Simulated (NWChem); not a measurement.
System: C₂H₄F₂Si; SMILES C=C[SiH](F)F

```xyz
9

Si    -0.0226     0.5109    -0.3952
F      1.4866     0.4953     0.1603
F     -0.8453     1.5790     0.4814
C     -0.7255    -1.1854    -0.1825
C      0.0031    -2.1837     0.3356
H     -0.0086     1.0039    -1.7897
H     -1.7521    -1.3894    -0.4907
H      1.0306    -2.0313     0.6587
H     -0.3921    -3.1903     0.4617
```
Atoms are numbered in this order, from 1.

Computed with NWChem. Medium grid unless said otherwise, to which SCAN and Minnesota functionals are sensitive. All runs use the structure optimised with B3LYP/6-31G* (spherical d). Hybrids' shares of exact exchange are those that their runs print; pure functionals count as 0. The functionals differ in more than this share.

| row | share of exact exchange | highest occupied level (eV) |
|---|---|---|
| PBE/def2-TZVP | 0.00 | -7.44 |
| r2SCAN/def2-TZVP | 0.00 | -7.66 |
| TPSSh/def2-TZVP | 0.10 | -7.88 |
| B3LYP/def2-TZVP | 0.20 | -8.33 |
| PBE0/def2-TZVP | 0.25 | withheld |
| PW6B95/def2-TZVP | 0.28 | -8.66 |

Problem. Fit a straight line of the last column on the one before it, predict the withheld value, and compare with the run.

Solution. 
1. Means of the 5 shown rows: x = 0.116, y = -7.994. Slope Σ(x − x̄)(y − ȳ)/Σ(x − x̄)² = -0.2423/0.06112 = -3.964; intercept -7.534.
2. The shown rows scatter about the line by 0.074 (root mean square); the largest residual is -0.13, at r2SCAN/def2-TZVP.
3. At x = 0.25 (PBE0/def2-TZVP; inside the shown range) the line gives -8.52.
4. The run gives -8.58, -0.06 from the line, 0.8 times the scatter.
